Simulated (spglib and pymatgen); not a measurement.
Space group Pmc2₁ (No. 26); a = 4.0478 Å, b = 5.4306 Å, c = 7.1211 Å, α = 90.00°, β = 90.00°, γ = 90.00°

```
atom  site  symmetry       x       y       z
----  ----  --------  ------  ------  ------
Y       2b       m..  0.5000  0.3815  0.3204
Er      2a       m..  0.0000  0.1178  0.6808
Ni      2a       m..  0.0000  0.3647  0.0348
Ni      2b       m..  0.5000  0.1241  0.9640
```

Question: List the spots of the zero-order Laue zone for the beam along [110].

Answer: one of each Friedel pair, out to 0.75 1/Å (kinematic intensities, thin crystal, no double diffraction; above 0.5 % of the strongest):

| hkl | g (1/Å) | d (Å) | I (%) |
|---|---|---|---|
| 002 | 0.281 | 3.561 | 3.8 |
| 1 -1 0 | 0.308 | 3.245 | 24 |
| 1 -1 1 | 0.339 | 2.953 | 51 |
| 1 -1 -1 | 0.339 | 2.953 | 51 |
| 1 -1 2 | 0.417 | 2.399 | 100 |
| 1 -1 -2 | 0.417 | 2.399 | 100 |
| 1 -1 3 | 0.522 | 1.916 | 20 |
| 1 -1 -3 | 0.522 | 1.916 | 20 |
| 004 | 0.562 | 1.780 | 5.8 |
| 2 -2 1 | 0.632 | 1.582 | 70 |
| 2 -2 -1 | 0.632 | 1.582 | 70 |
| 1 -1 4 | 0.641 | 1.561 | 11 |
| 1 -1 -4 | 0.641 | 1.561 | 11 |
| 2 -2 3 | 0.746 | 1.340 | 2.3 |
| 2 -2 -3 | 0.746 | 1.340 | 2.3 |

The structure is the DFT-relaxed one (GGA, GGA+U or r2SCAN) of Materials Project entry mp-1215981. Analysis: spglib and pymatgen, 0.01 Å.
